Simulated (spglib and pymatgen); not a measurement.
```
CELL_PARAMETERS angstrom
      4.26941     0.00000     0.00000
     -2.13471     3.69742     0.00000
      0.00000     0.00000     4.71169
ATOMIC_POSITIONS crystal
  Sr 0.00000 0.00000 0.00000
  Ga 0.33333 0.66667 0.50000
  Ge 0.66667 0.33333 0.50000
```

Compute the reciprocal basis b1, b2, b3 (a_i·b_j = 2π δ_ij).

rows in 1/Å:
```
1.4717  0.8497  0.0000
0.0000  1.6993  0.0000
0.0000  0.0000  1.3335
```

Zone volume 3.335 Å⁻³.

Reduce the Γ-centred 9×9×7 Monkhorst–Pack mesh by symmetry and time reversal: how many points are left?

48 of 567.

Structure: Materials Project mp-1218272, relaxed with DFT. Worked out with spglib and pymatgen to 0.01 Å.
